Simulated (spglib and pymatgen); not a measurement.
Space group Pnma (No. 62); a = 5.9538 Å, b = 8.2542 Å, c = 5.7361 Å, α = β = γ = 90.00°

```tsv
atom	site	symmetry	x	y	z
La	4c	.m.	0.4461	0.2500	0.4841
In	4b	-1	0.0000	0.0000	0.5000
O	4c	.m.	0.0459	0.2500	0.6147
O	8d	1	0.1985	0.0607	0.1960
```

**Question.** With the formal charges La +3, In +3, O -2, give the electrostatic site potentials and the Ewald energy per formula unit.

**Answer.** Ewald energy -156.41 eV per LaInO3 (-15091 kJ/mol). Potentials: La (4c) -28.21 V, In (4b) -33.15 V, O (4c) 21.54 V, O (8d) 21.42 V (zero of potential: the cell average). This is the point-charge term alone, without repulsion, polarisation or covalency.

Structure: Materials Project mp-11623, relaxed with DFT. (spglib and pymatgen; tolerance 0.01 Å.)
